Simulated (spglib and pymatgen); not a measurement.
SrMg₂FeH₈ in P-3m1

Space group P-3m1 (No. 164); a = b = 4.4693 Å, c = 6.5178 Å, α = β = 90.00°, γ = 120.00°

| atom | site | symmetry | x | y | z |
|---|---|---|---|---|---|
| Sr | 1b | -3m. | 0.0000 | 0.0000 | 0.5000 |
| Mg | 2d | 3m. | 0.3333 | 0.6667 | 0.1229 |
| Fe | 1a | -3m. | 0.0000 | 0.0000 | 0.0000 |
| H | 6i | .m. | 0.3218 | 0.1609 | 0.1435 |
| H | 2d | 3m. | 0.3333 | 0.6667 | 0.4143 |

Q: What layers does a cut along (100) meet, and what is the surface unit cell?

A: Surface mesh 4.469 Å × 6.518 Å, angle 90.0°, area 29.13 Å². The stacking repeats (up to a lateral shift) every 3.871 Å. Layers (atoms within 0.1 Å grouped), per mesh:

```json
[
 {"layer": "1", "height (Å)": "0.01", "atoms": "H2 Mg", "gap to next (Å)": "0.65"},
 {"layer": "2", "height (Å)": "0.67", "atoms": "H2", "gap to next (Å)": "0.62"},
 {"layer": "3", "height (Å)": "1.29", "atoms": "Fe Sr", "gap to next (Å)": "0.62"},
 {"layer": "4", "height (Å)": "1.91", "atoms": "H2", "gap to next (Å)": "0.65"},
 {"layer": "5", "height (Å)": "2.57", "atoms": "H2 Mg", "gap to next (Å)": "1.32"}
]
```

Coordinates from mp-643004 of the Materials Project (computed, not measured). Worked out with spglib and pymatgen to 0.01 Å.
